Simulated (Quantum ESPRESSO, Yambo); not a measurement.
## Quasiparticle gap of K2NaCoF6

```cif
data_CoF6K2Na
_chemical_formula_sum 'F6 Na1 K2 Co1'
_space_group_name_H-M_alt 'P 1'
_space_group_IT_number 1
_cell_length_a 5.85691
_cell_length_b 5.85691
_cell_length_c 5.85691
_cell_angle_alpha 60.000
_cell_angle_beta 60.000
_cell_angle_gamma 60.000
loop_
_space_group_symop_operation_xyz
  'x, y, z'
loop_
_atom_site_label
_atom_site_type_symbol
_atom_site_fract_x
_atom_site_fract_y
_atom_site_fract_z
_atom_site_occupancy
F1 F 0.22619 0.22619 0.77381 1
F2 F 0.77381 0.77381 0.22619 1
F3 F 0.77381 0.22619 0.22619 1
F4 F 0.22619 0.77381 0.77381 1
F5 F 0.22619 0.77381 0.22619 1
F6 F 0.77381 0.22619 0.77381 1
Na1 Na 0.50000 0.50000 0.50000 1
K1 K 0.25000 0.25000 0.25000 1
K2 K 0.75000 0.75000 0.75000 1
Co1 Co 0.00000 0.00000 0.00000 1
```

The geometry is that of Materials Project entry mp-1111105, symmetrised and not relaxed again.

Starting point: norm-conserving LDA (Quantum ESPRESSO, 96 Ry, no spin-orbit coupling). G0W0 in Yambo: 2×2×2 Γ-centred k mesh, bands 6 to 221 and a 7 Ry block in the screening, 221 bands in G with the Bruneval-Gonze terminator, plasmon pole fitted at 27.2 eV.

The LDA gap along the band path is 0.88 eV and the LDA gap between the mesh's edge points (X → X) is 0.88 eV. The G0W0 gap between the same points is 4.57 eV.

```
k point  band  E LDA (eV)  E QP (eV)  shift (eV)     Z
-------  ----  ----------  ---------  ----------  ----
Γ          VB       -0.13      -1.45       -1.32  0.74
Γ          CB        1.22       3.58        2.35  0.75
X          VB        0.00      -1.34       -1.34  0.74
X          CB        0.88       3.23        2.35  0.76
```

Energies count from the LDA valence-band maximum.

Nearest settings tried, and what they do to the gap: 176 bands in W, 176 bands in G: +26 meV; 6 Ry block (283 vectors against 331): +41 meV; 4×4×4 mesh: +43 meV. So the settings aren't converged at that level. The k mesh is coarse.

The 3d shell has no Hubbard U; the runs are without spin polarisation, and magnetic order was not tried.

The structure is a Materials Project entry; no match was found in the copy of COD used, and its stability was not checked.
